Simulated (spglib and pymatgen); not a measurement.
**Zr10(GaSb)3 structure problem**

Space group P-62m (No. 189); a = 8.3168 Å, b = 8.3168 Å, c = 5.7175 Å, α = 90.00°, β = 90.00°, γ = 120.00°

```csv
atom,site,symmetry,x,y,z
Zr,4h,3..,0.3333,0.6667,0.2577
Zr,3g,m2m,0.7476,0.7476,0.5000
Zr,3f,m2m,0.2466,0.2466,0.0000
Ga,3g,m2m,0.3869,0.3869,0.5000
Sb,3f,m2m,0.0000,0.3947,0.0000
```

Compute the powder pattern for Cu Kα radiation (λ = 1.54184 Å).

Simulated powder pattern, Cu Kα, λ = 1.54184 Å (kinematic, ideal powder, no thermal factors, no anomalous dispersion; the 30 strongest lines at most, above 1 %, up to 2θ = 90°):

| 2θ (°) | I/Imax (%) | hkl |
|---|---|---|
| 12.29 | 11 | (1 0 -1 0) |
| 21.37 | 4.4 | (1 1 -2 0) |
| 31.29 | 20 | (0002) |
| 32.90 | 29 | (2 1 -3 0) |
| 33.73 | 11 | (1 0 -1 2) |
| 36.56 | 100 | (2 1 -3 1) |
| 37.46 | 53 | (3 0 -3 0) |
| 38.20 | 80 | (1 1 -2 2) |
| 40.28 | 7.7 | (2 0 -2 2) |
| 45.40 | 4.9 | (3 1 -4 0) |
| 46.47 | 6.3 | (2 2 -4 1) |
| 48.26 | 17 | (3 1 -4 1) |
| 54.58 | 18 | (2 2 -4 2) |
| 58.11 | 12 | (3 2 -5 1) |
| 58.75 | 5.7 | (4 1 -5 0) |
| 59.18 | 24 | (2 1 -3 3) |
| 60.79 | 10.0 | (4 0 -4 2) |
| 65.21 | 4.7 | (3 2 -5 2) |
| 65.28 | 8.9 | (0004) |
| 67.98 | 6.2 | (3 1 -4 3) |
| 68.07 | 4.3 | (4 1 -5 2) |
| 68.99 | 7.8 | (4 2 -6 0) |
| 69.82 | 6.3 | (3 3 -6 1) |
| 71.21 | 6.5 | (4 2 -6 1) |
| 73.64 | 15 | (5 0 -5 2) |
| 75.06 | 5.0 | (2 1 -3 4) |
| 75.32 | 6.3 | (5 1 -6 1) |
| 76.27 | 5.0 | (3 2 -5 3) |
| 77.76 | 12 | (3 0 -3 4) |
| 89.15 | 4.5 | (6 1 -7 0) |

Structure: Materials Project mp-1215715, relaxed with DFT. By spglib and pymatgen, symprec 0.01 Å.
